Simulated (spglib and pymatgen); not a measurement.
# TiAu in P4/nmm

Space group P4/nmm, origin choice 1 (No. 129); a = b = 3.322 Å, c = 6.103 Å, α = β = γ = 90.00°

```tsv
atom	site	symmetry	x	y	z
Ti	2c	4mm	0.5000	0.0000	0.1355
Au	2c	4mm	0.0000	0.5000	0.3603
```

Q: Generate every atomic position in the conventional cell.

A: 4 atoms, in fractional coordinates:

| atom | x | y | z |
|---|---|---|---|
| Ti | 0.0000 | 0.5000 | 0.8645 |
| Ti | 0.5000 | 0.0000 | 0.1355 |
| Au | 0.0000 | 0.5000 | 0.3603 |
| Au | 0.5000 | 0.0000 | 0.6397 |

Structure: Materials Project mp-998972, relaxed with DFT. By spglib and pymatgen, symprec 0.01 Å.
